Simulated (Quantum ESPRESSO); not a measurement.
# Complex bands of KMgBr3 (cubic perovskite type) under compression and tension, part 3 of 4

How does squeezing or stretching KMgBr3 (cubic perovskite type) change its quality as a tunnel barrier?

Quantum ESPRESSO 7.5; plane-wave DFT, PBE, GBRV ultrasoft pseudopotentials.

So far: The structure; Ground state, a = 5.036 Å; Complex band structure, a = 5.036 Å; Ground state, a = 5.197 Å.

The structure was built from a prototype and need not be the compound's stable phase.

## Step 5: Complex bands with pwcond.x, a = 5.197 Å

Level of this step: complex band structure by pwcond; plane-wave DFT, PBE, GBRV ultrasoft pseudopotentials (Quantum ESPRESSO).

a1.cbs.in reads:

```
&inputcond
  outdir = './out'
  prefixl = 'a1.scf'
  band_file = 'a1.cbs'
  ikind = 0
  ewind = 4.0
  epsproj = 1e-05
  nz1 = 7
  energy0 = 5.98
  denergy = -0.23
/
3
  0.00000000 0.00000000 1.00000000
  0.50000000 0.00000000 1.00000000
  0.50000000 0.50000000 1.00000000
31
```

The run is started by

```bash
OMP_NUM_THREADS=1 mpirun -n 4 pwcond.x -in a1.cbs.in > a1.cbs.out
```

Log:

```text
[banner, memory and clock lines left out]
Program PWCOND v.7.5 starts
[citation notice left out]

[...]
./out/a1.scf.save/

     IMPORTANT: XC functional enforced from input :
     Exchange-correlation= PBE
                           (   1   4   3   4   0   0   0)
     Any further DFT definition will be discarded
     Please, verify this is what you really want

     Reading collected, re-writing distributed wavefunctions

===== INPUT FILE containing the left lead =====

     GEOMETRY:

     lattice parameter (alat)  =       9.8209  a.u.
[...]
Right moving states:
   k1(2pi/a)   k2(2pi/a)   E-Ef (eV)
   0.1924664  -0.0000000  -0.6900000
   0.1924664  -0.0000000  -0.6900000
 Left moving states:
   k1(2pi/a)   k2(2pi/a)   E-Ef (eV)
  -0.1924657  -0.0000000  -0.6900000
  -0.1924657  -0.0000000  -0.6900000

---  E-Ef =   -0.9200000  k =    0.5000000   0.5000000
---  ie =         31  ik =          3
 Nchannels of the left tip =            2
 Right moving states:
   k1(2pi/a)   k2(2pi/a)   E-Ef (eV)
   0.1329970  -0.0000000  -0.9200000
   0.1329970  -0.0000000  -0.9200000
 Left moving states:
   k1(2pi/a)   k2(2pi/a)   E-Ef (eV)
  -0.1329970  -0.0000000  -0.9200000
  -0.1329970  -0.0000000  -0.9200000

[...]
```

Elapsed: 4.4 min, on 4 MPI ranks of Intel Xeon 6975P-C (Granite Rapids), shared host; peak memory 0.48 GiB.

Read from the output:

```
peak of the smallest κ at the zone centre : 0.264 Å⁻¹
energy of the peak at the zone centre     : 1.15 eV
peak of the smallest κ at (1/2, 0)        : 0.514 Å⁻¹
peak of the smallest κ at (1/2, 1/2)      : 0.416 Å⁻¹
```

K across = (0, 0) in the cell's reciprocal vectors; values within 0.0025 1/Å of each other count once, columns are sorted by size at each energy, a dash where no further value was kept. The Im kz of the slowest decaying states by energy, zero at the highest filled level of the SCF mesh:

| energy (eV) | decay 1 (Å⁻¹) | decay 2 (Å⁻¹) | decay 3 (Å⁻¹) |
| --- | --- | --- | --- |
| -0.92 | 0.575 | 0.626 | 1.05 |
| -0.69 | 0.281 | 0.412 | 0.618 |
| -0.23 | 0.154 | 0.278 | 0.42 |
| 0.00 | 0.196 | 0.339 | 0.454 |
| 0.46 | 0.242 | 0.409 | 0.495 |
| 0.69 | 0.254 | 0.432 | 0.507 |
| 1.15 | 0.264 | 0.463 | 0.519 |
| 1.38 | 0.262 | 0.473 | 0.503 |
| 1.61 | 0.255 | 0.48 | 0.485 |
| 2.07 | 0.229 | 0.446 | 0.487 |
| 2.30 | 0.206 | 0.425 | 0.487 |
| 2.76 | 0.129 | 0.378 | 0.483 |
| 2.99 | 0.023 | 0.352 | 0.478 |
| 3.45 | 0.291 | 0.463 | 0.674 |
| 3.68 | 0.254 | 0.449 | 0.453 |
| 3.91 | 0.208 | 0.433 | 0.441 |
| 4.37 | 0.394 | 0.412 | 0.55 |
| 4.60 | 0.371 | 0.395 | 0.514 |
| 5.06 | 0.315 | 0.351 | 0.43 |
| 5.29 | 0.279 | 0.325 | 0.38 |
| 5.75 | 0.104 | 0.181 | 0.244 |
| 5.98 | 0.088 | 0.118 | 0.211 |

## Step 6: Self-consistent run, a = 5.357 Å

a2.scf.in reads:

```
&control
  prefix = 'a2.scf'
  outdir = './out'
  pseudo_dir = './pseudo'
  calculation = 'scf'
  tprnfor = .true.
/
&system
  ibrav = 0
  nat = 5
  ntyp = 3
  ecutwfc = 40
  ecutrho = 200
  occupations = 'fixed'
  nbnd = 24
/
&electrons
  conv_thr = 1e-09
  mixing_beta = 0.6
  electron_maxstep = 120
/
ATOMIC_SPECIES
  K   39.0983  k_pbe_v1.4.uspp.F.UPF
  Br  79.9040  br_pbe_v1.4.uspp.F.UPF
  Mg  24.3050  mg_pbe_v1.4.uspp.F.UPF
CELL_PARAMETERS angstrom
  5.35700000000000 0.00000000000000 0.00000000000000
  0.00000000000000 5.35700000000000 0.00000000000000
  0.00000000000000 0.00000000000000 5.35700000000000
ATOMIC_POSITIONS crystal
  K   0.000000000000 0.000000000000 0.000000000000
  Br  0.500000000000 0.500000000000 0.000000000000
  Mg  0.500000000000 0.500000000000 0.500000000000
  Br  0.500000000000 0.000000000000 0.500000000000
  Br  0.000000000000 0.500000000000 0.500000000000
K_POINTS automatic
  6 6 6 0 0 0
```

The run is started by

```bash
OMP_NUM_THREADS=1 mpirun -n 4 pw.x -nk 4 -in a2.scf.in > a2.scf.out
```

Log:

```text
[banner, memory and clock lines left out]
Program PWSCF v.7.5 starts
[...]
Message from routine setup:
[...]
number of electrons       =        40.00
     number of Kohn-Sham states=           24
     kinetic-energy cutoff     =      40.0000  Ry
     charge density cutoff     =     200.0000  Ry
[...]
number of k points=    20
[...]
Dense  grid:    49509 G-vectors     FFT dimensions: (  45,  45,  45)
[...]
Starting wfcs are   25 randomized atomic wfcs
[...]
estimated scf accuracy    <       0.21730593 Ry
[...]
estimated scf accuracy    <       0.00946980 Ry
[...]
estimated scf accuracy    <       0.00107726 Ry
[...]
estimated scf accuracy    <       0.00005049 Ry
[...]
estimated scf accuracy    <       0.00001992 Ry
[...]
estimated scf accuracy    <       0.00000012 Ry
[...]
estimated scf accuracy    <       0.00000012 Ry
[...]
highest occupied, lowest unoccupied level (ev):     2.3458    5.0050
!    total energy              =    -323.42484543 Ry
     estimated scf accuracy    <          2.6E-10 Ry
[...]
one-electron contribution =    -156.76008513 Ry
     hartree contribution      =      86.70979211 Ry
     xc contribution           =    -104.53636579 Ry
     ewald contribution        =    -148.83818662 Ry
     convergence has been achieved in   8 iterations
[...]
Total force =     0.000000     Total SCF correction =     0.000000
[...]
```

Wall time 9.7 s (4 MPI ranks); peak memory 0.41 GiB; 38 s of CPU time.

This step gave:

```
free energy                          : -4400.4192 eV
valence top, on the run's zero       : 2.346 eV
conduction bottom, on the run's zero : 5.005 eV
gap by band count                    : 2.659 eV
```

The run needed 8 iterations to bring the estimated error under 1e-09 Ry.

## Step 7: Complex band structure, a = 5.357 Å

a2.cbs.in, as its differences from the input of step 5:

```diff
@@ -2,4 +2,4 @@
   outdir = './out'
-  prefixl = 'a1.scf'
-  band_file = 'a1.cbs'
+  prefixl = 'a2.scf'
+  band_file = 'a2.cbs'
   ikind = 0
```

The run is started by

```bash
OMP_NUM_THREADS=1 mpirun -n 4 pwcond.x -in a2.cbs.in > a2.cbs.out
```

Log:

```text
[banner, memory and clock lines left out]
Program PWCOND v.7.5 starts
[citation notice left out]

[...]
./out/a2.scf.save/

     IMPORTANT: XC functional enforced from input :
     Exchange-correlation= PBE
                           (   1   4   3   4   0   0   0)
     Any further DFT definition will be discarded
     Please, verify this is what you really want

     Reading collected, re-writing distributed wavefunctions

===== INPUT FILE containing the left lead =====

     GEOMETRY:

     lattice parameter (alat)  =      10.1233  a.u.
[...]
Right moving states:
   k1(2pi/a)   k2(2pi/a)   E-Ef (eV)
   0.1594242  -0.0000000  -0.6900000
   0.1594242  -0.0000000  -0.6900000
 Left moving states:
   k1(2pi/a)   k2(2pi/a)   E-Ef (eV)
  -0.1594242  -0.0000000  -0.6900000
  -0.1594242  -0.0000000  -0.6900000

---  E-Ef =   -0.9200000  k =    0.5000000   0.5000000
---  ie =         31  ik =          3
 Nchannels of the left tip =            2
 Right moving states:
   k1(2pi/a)   k2(2pi/a)   E-Ef (eV)
   0.0915401  -0.0000000  -0.9200000
   0.0915401  -0.0000000  -0.9200000
 Left moving states:
   k1(2pi/a)   k2(2pi/a)   E-Ef (eV)
  -0.0915401  -0.0000000  -0.9200000
  -0.0915401  -0.0000000  -0.9200000

[...]
```

Elapsed: 4.4 min, on 4 MPI ranks; peak memory 0.48 GiB; 17 min of CPU time.

This step gave:

- peak of the smallest κ at the zone centre: 0.249 Å⁻¹
- energy of the peak at the zone centre: 0.92 eV
- peak of the smallest κ at (1/2, 0): 0.518 Å⁻¹
- peak of the smallest κ at (1/2, 1/2): 0.424 Å⁻¹

K across = (0, 0) in the cell's reciprocal vectors; values within 0.0025 1/Å of each other count once, columns are sorted by size at each energy, a dash where no further value was kept. Im kz of the slowest decaying states against energy, zero at the highest filled level of the SCF mesh:

| energy (eV) | decay 1 (Å⁻¹) | decay 2 (Å⁻¹) | decay 3 (Å⁻¹) |
| --- | --- | --- | --- |
| -0.92 | 0.616 | 0.71 | 1.06 |
| -0.69 | 0.197 | 0.229 | 0.42 |
| -0.46 | 0.036 | 0.076 | 0.347 |
| -0.23 | 0.144 | 0.274 | 0.416 |
| 0.00 | 0.189 | 0.344 | 0.459 |
| 0.23 | 0.217 | 0.39 | 0.488 |
| 0.46 | 0.234 | 0.423 | 0.509 |
| 0.69 | 0.245 | 0.448 | 0.523 |
| 0.92 | 0.249 | 0.467 | 0.533 |
| 1.15 | 0.247 | 0.482 | 0.524 |
| 1.38 | 0.241 | 0.494 | 0.508 |
| 1.61 | 0.229 | 0.492 | 0.502 |
| 1.84 | 0.212 | 0.474 | 0.508 |
| 2.07 | 0.187 | 0.455 | 0.511 |
| 2.30 | 0.152 | 0.435 | 0.512 |
| 2.76 | 0.388 | 0.509 | 0.52 |
| 2.99 | 0.362 | 0.505 | 0.51 |
| 3.22 | 0.332 | 0.499 | 0.721 |
| 3.45 | 0.298 | 0.487 | 0.491 |
| 3.68 | 0.258 | 0.472 | 0.482 |
| 3.91 | 0.208 | 0.456 | 0.471 |
| 4.14 | 0.136 | 0.439 | 0.458 |
| 4.37 | 0.419 | 0.444 | 0.577 |
| 4.60 | 0.397 | 0.427 | 0.543 |
| 4.83 | 0.372 | 0.408 | 0.506 |
| 5.06 | 0.085 | 0.343 | 0.386 |
| 5.29 | 0.117 | 0.311 | 0.361 |
| 5.52 | 0.137 | 0.272 | 0.332 |
| 5.75 | 0.149 | 0.223 | 0.299 |
| 5.98 | 0.156 | 0.212 | 0.258 |

K across = (1/2, 0) in the cell's reciprocal vectors; values within 0.0025 1/Å of each other count once, columns are sorted by size at each energy, a dash where no further value was kept. Im kz of the slowest decaying states against energy, zero at the highest filled level of the SCF mesh:

| energy (eV) | decay 1 (Å⁻¹) | decay 2 (Å⁻¹) | decay 3 (Å⁻¹) |
| --- | --- | --- | --- |
| -0.92 | 0.462 | 0.539 | 0.662 |
| -0.69 | 0.463 | 0.612 | 0.77 |
| -0.23 | 0.291 | 0.346 | 0.508 |
| 0.00 | 0.067 | 0.352 | 0.406 |
| 0.46 | 0.314 | 0.43 | 0.472 |
| 0.69 | 0.373 | 0.457 | 0.491 |
| 1.15 | 0.459 | 0.495 | 0.511 |
| 1.38 | 0.492 | 0.509 | 0.516 |
| 1.61 | 0.518 | 0.688 | - |
| 2.07 | 0.513 | 0.533 | 0.566 |
| 2.30 | 0.506 | 0.537 | 0.585 |
| 2.76 | 0.486 | 0.54 | 0.622 |
| 2.99 | 0.471 | 0.539 | 0.643 |
| 3.45 | 0.431 | 0.533 | 0.615 |
| 3.68 | 0.404 | 0.528 | 0.582 |
| 3.91 | 0.37 | 0.521 | 0.55 |
| 4.37 | 0.274 | 0.489 | 0.504 |
| 4.60 | 0.202 | 0.459 | 0.494 |
| 5.06 | 0.396 | 0.456 | 0.468 |
| 5.29 | 0.36 | 0.415 | 0.453 |
| 5.75 | 0.273 | 0.312 | 0.416 |
| 5.98 | 0.213 | 0.24 | 0.395 |

K across = (1/2, 1/2) in the cell's reciprocal vectors; values within 0.0025 1/Å of each other count once, columns are sorted by size at each energy, a dash where no further value was kept. Im kz of the slowest decaying states against energy, zero at the highest filled level of the SCF mesh:

| energy (eV) | decay 1 (Å⁻¹) | decay 2 (Å⁻¹) | decay 3 (Å⁻¹) |
| --- | --- | --- | --- |
| -0.92 | 0.138 | 0.614 | 0.714 |
| -0.69 | 0.211 | 0.629 | 0.863 |
| -0.46 | 0.259 | 0.64 | 0.883 |
| -0.23 | 0.295 | 0.647 | 0.733 |
| 0.00 | 0.014 | 0.053 | 0.324 |
| 0.23 | 0.202 | 0.347 | 0.652 |
| 0.46 | 0.277 | 0.367 | 0.651 |
| 0.69 | 0.329 | 0.382 | 0.648 |
| 0.92 | 0.367 | 0.395 | 0.644 |
| 1.15 | 0.398 | 0.405 | 0.638 |
| 1.38 | 0.413 | 0.422 | 0.63 |
| 1.61 | 0.419 | 0.44 | 0.62 |
| 1.84 | 0.422 | 0.454 | 0.609 |
| 2.07 | 0.424 | 0.464 | 0.597 |
| 2.30 | 0.424 | 0.471 | 0.582 |
| 2.76 | 0.418 | 0.474 | 0.549 |
| 2.99 | 0.413 | 0.471 | 0.53 |
| 3.22 | 0.405 | 0.465 | 0.509 |
| 3.45 | 0.395 | 0.456 | 0.485 |
| 3.68 | 0.384 | 0.444 | 0.459 |
| 3.91 | 0.369 | 0.428 | 0.793 |
| 4.14 | 0.352 | 0.398 | 0.409 |
| 4.37 | 0.331 | 0.361 | 0.386 |
| 4.60 | 0.307 | 0.319 | 0.358 |
| 4.83 | 0.267 | 0.278 | 0.324 |
| 5.06 | 0.2 | 0.241 | 0.281 |
| 5.29 | 0.086 | 0.192 | 0.225 |
| 5.52 | 0.118 | 0.138 | 0.559 |
| 5.75 | 0.517 | 0.591 | 0.759 |
| 5.98 | 0.47 | 0.56 | 0.727 |

## Step 8: Self-consistent run, a = 5.518 Å

a3.scf.in, as its differences from the input of step 6:

```diff
@@ -1,3 +1,3 @@
 &control
-  prefix = 'a2.scf'
+  prefix = 'a3.scf'
   outdir = './out'
@@ -26,5 +26,5 @@
 CELL_PARAMETERS angstrom
-  5.35700000000000 0.00000000000000 0.00000000000000
-  0.00000000000000 5.35700000000000 0.00000000000000
-  0.00000000000000 0.00000000000000 5.35700000000000
+  5.51800000000000 0.00000000000000 0.00000000000000
+  0.00000000000000 5.51800000000000 0.00000000000000
+  0.00000000000000 0.00000000000000 5.51800000000000
 ATOMIC_POSITIONS crystal
```

The run is started by

```bash
OMP_NUM_THREADS=1 mpirun -n 4 pw.x -nk 4 -in a3.scf.in > a3.scf.out
```

Log:

```text
[banner, memory and clock lines left out]
Program PWSCF v.7.5 starts
[...]
Message from routine setup:
[...]
number of electrons       =        40.00
     number of Kohn-Sham states=           24
     kinetic-energy cutoff     =      40.0000  Ry
     charge density cutoff     =     200.0000  Ry
[...]
number of k points=    20
[...]
Dense  grid:    54339 G-vectors     FFT dimensions: (  48,  48,  48)
[...]
Starting wfcs are   25 randomized atomic wfcs
[...]
estimated scf accuracy    <       0.23618392 Ry
[...]
estimated scf accuracy    <       0.01159219 Ry
[...]
estimated scf accuracy    <       0.00113591 Ry
[...]
estimated scf accuracy    <       0.00003827 Ry
[...]
estimated scf accuracy    <       0.00000375 Ry
[...]
estimated scf accuracy    <       0.00000048 Ry
[...]
estimated scf accuracy    <       0.00000003 Ry
[...]
estimated scf accuracy    <          1.9E-09 Ry
[...]
highest occupied, lowest unoccupied level (ev):     1.6036    3.9387
!    total energy              =    -323.41855336 Ry
     estimated scf accuracy    <          1.2E-11 Ry
[...]
one-electron contribution =    -163.45462799 Ry
     hartree contribution      =      88.95728911 Ry
     xc contribution           =    -104.42571507 Ry
     ewald contribution        =    -144.49549941 Ry
     convergence has been achieved in   9 iterations
[...]
Total force =     0.000000     Total SCF correction =     0.000000
[...]
```

Wall time 11 s (4 MPI ranks); peak memory 0.55 GiB; 42 s of CPU time.

Numbers from this step:

| Item | Value |
| --- | --- |
| free energy | -4400.3336 eV |
| valence top, on the run's zero | 1.604 eV |
| conduction bottom, on the run's zero | 3.939 eV |
| gap by band count | 2.335 eV |

## Step 9: Complex bands with pwcond.x, a = 5.518 Å

a3.cbs.in, as its differences from the input of step 7:

```diff
@@ -2,4 +2,4 @@
   outdir = './out'
-  prefixl = 'a2.scf'
-  band_file = 'a2.cbs'
+  prefixl = 'a3.scf'
+  band_file = 'a3.cbs'
   ikind = 0
```

The run is started by

```bash
OMP_NUM_THREADS=1 mpirun -n 4 pwcond.x -in a3.cbs.in > a3.cbs.out
```

Log:

```text
[banner, memory and clock lines left out]
Program PWCOND v.7.5 starts
[citation notice left out]

[...]
./out/a3.scf.save/

     IMPORTANT: XC functional enforced from input :
     Exchange-correlation= PBE
                           (   1   4   3   4   0   0   0)
     Any further DFT definition will be discarded
     Please, verify this is what you really want

     Reading collected, re-writing distributed wavefunctions

===== INPUT FILE containing the left lead =====

     GEOMETRY:

     lattice parameter (alat)  =      10.4275  a.u.
[...]
Right moving states:
   k1(2pi/a)   k2(2pi/a)   E-Ef (eV)
   0.1225452  -0.0000000  -0.6900000
   0.1225452  -0.0000000  -0.6900000
 Left moving states:
   k1(2pi/a)   k2(2pi/a)   E-Ef (eV)
  -0.1225452  -0.0000000  -0.6900000
  -0.1225452  -0.0000000  -0.6900000

---  E-Ef =   -0.9200000  k =    0.5000000   0.5000000
---  ie =         31  ik =          3
 Nchannels of the left tip =            2
 Right moving states:
   k1(2pi/a)   k2(2pi/a)   E-Ef (eV)
   0.0435406  -0.0000000  -0.9200000
   0.0435406  -0.0000000  -0.9200000
 Left moving states:
   k1(2pi/a)   k2(2pi/a)   E-Ef (eV)
  -0.0435406  -0.0000000  -0.9200000
  -0.0435406  -0.0000000  -0.9200000

[...]
```

It took 4.7 min on 4 MPI ranks; peak memory 0.49 GiB.

Read from the output:

| Item | Value |
| --- | --- |
| peak of the smallest κ at the zone centre | 0.234 Å⁻¹ |
| energy of the peak at the zone centre | 0.69 eV |
| peak of the smallest κ at (1/2, 0) | 0.512 Å⁻¹ |
| peak of the smallest κ at (1/2, 1/2) | 0.435 Å⁻¹ |

K across = (0, 0) in the cell's reciprocal vectors; values within 0.0025 1/Å of each other count once, columns are sorted by size at each energy, a dash where no further value was kept. The Im kz of the slowest decaying states by energy, zero at the highest filled level of the SCF mesh:

| energy (eV) | decay 1 (Å⁻¹) | decay 2 (Å⁻¹) | decay 3 (Å⁻¹) |
| --- | --- | --- | --- |
| -0.92 | 0.245 | 0.603 | 0.813 |
| -0.69 | 0.6 | 0.625 | 1.06 |
| -0.46 | 0.313 | 0.566 | 0.595 |
| -0.23 | 0.134 | 0.267 | 0.41 |
| 0.00 | 0.183 | 0.348 | 0.463 |
| 0.23 | 0.211 | 0.399 | 0.498 |
| 0.46 | 0.226 | 0.436 | 0.521 |
| 0.69 | 0.234 | 0.464 | 0.537 |
| 0.92 | 0.234 | 0.485 | 0.54 |
| 1.15 | 0.229 | 0.501 | 0.527 |
| 1.38 | 0.217 | 0.513 | 0.56 |
| 1.61 | 0.198 | 0.497 | 0.523 |
| 1.84 | 0.171 | 0.481 | 0.53 |
| 2.07 | 0.13 | 0.462 | 0.534 |
| 2.30 | 0.049 | 0.442 | 0.536 |
| 2.53 | 0.421 | 0.536 | 0.547 |
| 2.76 | 0.397 | 0.534 | 0.539 |
| 2.99 | 0.37 | 0.53 | 0.761 |
| 3.22 | 0.339 | 0.519 | 0.525 |
| 3.45 | 0.304 | 0.506 | 0.518 |
| 3.68 | 0.262 | 0.492 | 0.509 |
| 3.91 | 0.208 | 0.477 | 0.499 |
| 4.14 | 0.129 | 0.459 | 0.487 |
| 4.37 | 0.44 | 0.472 | 0.598 |
| 4.60 | 0.089 | 0.418 | 0.456 |
| 4.83 | 0.123 | 0.394 | 0.438 |
| 5.06 | 0.144 | 0.366 | 0.417 |
| 5.29 | 0.157 | 0.335 | 0.393 |
| 5.52 | 0.166 | 0.298 | 0.365 |
| 5.75 | 0.17 | 0.253 | 0.333 |
| 5.98 | 0.17 | 0.194 | 0.265 |

(Continued in part 4 of 4.)

[Logs are printed without paths, hosts, clocks, repeated set-up lines and the standing remarks that a program may print on its own settings, such as how far it seeks lower states.]

[Hosts, paths, dates, database ids (printed as entryN), source tags and the programs' standing remarks are cut or masked in the printed files.]

[Maps of the electrostatic potential energy from the unnamed code leave out the sawtooth potential of an applied field or a dipole correction, so their vacuum need not be flat; planar profiles and work functions include it.]
